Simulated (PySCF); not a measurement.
Level of theory: PySCF with PBE0-D4/def2-TZVP. Gas-phase values, no solvent. One relaxed conformer stands for a flexible species; it need not be the lowest. Excitations are Tamm–Dancoff values on a coarser integration grid. The basis has no diffuse functions, so Rydberg states are missing or too high.

Reference species (SMILES): `C=C(/C=C/N)B` (neutral, multiplicity 1).

HOMO–LUMO gap: 4.00 eV
T1 excitation (TDA): 2.21 eV

Changed species: `BC(=C)C(=C)N`.

### Question
What does the change do to the HOMO–LUMO gap and T1 excitation (TDA)?

### Answer
the HOMO–LUMO gap increases by 0.16 eV, to 4.16 eV; the T1 excitation (TDA) rises by 0.26 eV, to 2.47 eV.
